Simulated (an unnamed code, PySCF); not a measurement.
Gas-phase reaction (SMILES): CO[Si](O)(O)O [trihydroxy(methoxy)silane] + S (H2S) -> O[Si](O)(O)S [thiosilicic acid] + CO (CH4O) [methanol]; hydrogen sulfide cleaves one Si-O bond, a model of a ligand-exchange step.

Structures are relaxed separately at B3LYP-D3(BJ)/def2-TZVP in the unnamed code, one conformer each, not searched for the lowest. Cores are frozen in the correlated levels unless marked. Spin-orbit coupling is left out. Non-relativistic. Basis-set limits of correlation are two-point, X^-3; Hartree-Fock from the larger set. Thermal terms are rigid-rotor harmonic-oscillator values from B3LYP-D3(BJ) frequencies (unnamed code or PySCF) at 298.15 K and 1 atm. 1 Eh = 627.5095 kcal/mol.

```tsv
species	E, CCSD(T)/CBS(cc-pV(T+d)Z,cc-pV(Q+d)Z) (unnamed code) (Eh)	E, PBE/def2-TZVPD (unnamed code) (Eh)	H - E (Eh)
CO[Si](O)(O)O	-631.63412	-631.94995	0.09575
S (H2S)	-398.96824	-399.22829	0.01881
O[Si](O)(O)S	-914.97020	-915.53031	0.06153
CO (CH4O)	-115.60979	-115.63215	0.05533
```

Work out ΔE and ΔH at 298.15 K at the first level, then ΔH at the second.


1. ΔE = [(-914.97020) + (-115.60979)] - [(-631.63412) + (-398.96824)] = 0.02237 Eh = 14.0 kcal/mol at CCSD(T)/CBS(cc-pV(T+d)Z,cc-pV(Q+d)Z).
2. The terms H - E add up to 0.00230 Eh, so ΔH = (0.02237 + (0.00230))×627.5095 = 15.5 kcal/mol.
3. At PBE/def2-TZVPD the same steps give ΔE = 9.9 and ΔH = 11.3 kcal/mol, a shift of -4.2 from the first level.
4. These values are not checked against measurement here, since the tables used lack a sound gas-phase enthalpy of formation for at least one species.
